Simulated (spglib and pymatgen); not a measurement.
HgPPd5 structure problem

```yaml
crystal:
  lattice:
    - [3.95086, 0.00000, 0.00000]
    - [0.00000, 3.95086, 0.00000]
    - [0.00000, 0.00000, 7.06051]
  atoms:
    - { symbol: Hg, position: [0.50000, 0.50000, 0.00000] }
    - { symbol: P, position: [0.00000, 0.00000, 0.50000] }
    - { symbol: Pd, position: [0.00000, 0.50000, 0.30289] }
    - { symbol: Pd, position: [0.00000, 0.50000, 0.69711] }
    - { symbol: Pd, position: [0.50000, 0.00000, 0.30289] }
    - { symbol: Pd, position: [0.50000, 0.00000, 0.69711] }
    - { symbol: Pd, position: [0.00000, 0.00000, 0.00000] }
```

Give the reciprocal lattice vectors (with 2π) and the volume of the Brillouin zone.

rows in 1/Å:
```
1.5903  0.0000  0.0000
0.0000  1.5903  0.0000
0.0000  0.0000  0.8899
```

Zone volume 2.251 Å⁻³.

How many irreducible k-points remain of a Γ-centred 12×12×6 mesh, with time reversal?

112 of 864.

The structure is the DFT-relaxed one (GGA, GGA+U or r2SCAN) of Materials Project entry mp-1025302. Worked out with spglib and pymatgen to 0.01 Å.
